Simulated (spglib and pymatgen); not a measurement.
Simulated powder pattern, Co Kα, λ = 1.79026 Å (kinematic, ideal powder, no thermal factors, no anomalous dispersion; the 14 strongest lines at most, above 1 %, up to 2θ = 90°):

| 2θ (°) | I/Imax (%) |
|---|---|
| 10.53 | 5.0 |
| 31.63 | 15 |
| 31.96 | 4.6 |
| 36.78 | 100 |
| 52.78 | 35 |
| 53.21 | 35 |
| 62.85 | 2.5 |
| 63.05 | 4.5 |
| 63.43 | 2.5 |
| 66.06 | 18 |
| 66.81 | 5.7 |
| 78.25 | 12 |
| 86.50 | 2.2 |
| 89.39 | 17 |

Problem. Which structure gives this pattern?
A) Y3GeS2, P-3m1 (No. 164), a = b = 4.0275 Å, c = 9.7557 Å, α = β = 90.00°, γ = 120.00°
B) Y(NiGe)2, I4/mmm (No. 139), a = b = 4.0470 Å, c = 9.7028 Å, α = β = γ = 90.00°
C) Y(CoGe)2, I4/mmm (No. 139), a = b = 3.9308 Å, c = 10.0510 Å, α = β = γ = 90.00°
D) Y2ZnS4, Fd-3m, origin choice 1 (No. 227), a = b = c = 11.0323 Å, α = β = γ = 90.00°

Solution. A, Y3GeS2, P-3m1 (No. 164), a = b = 4.0275 Å, c = 9.7557 Å, α = β = 90.00°, γ = 120.00°

Other candidates: Y2ZnS4, DFT-relaxed, Materials Project mp-1001015; Y(CoGe)2, DFT-relaxed, Materials Project mp-4908; Y(NiGe)2, DFT-relaxed, Materials Project mp-5109.

Coordinates from mp-1216054 of the Materials Project (computed, not measured). (spglib and pymatgen; tolerance 0.01 Å.)
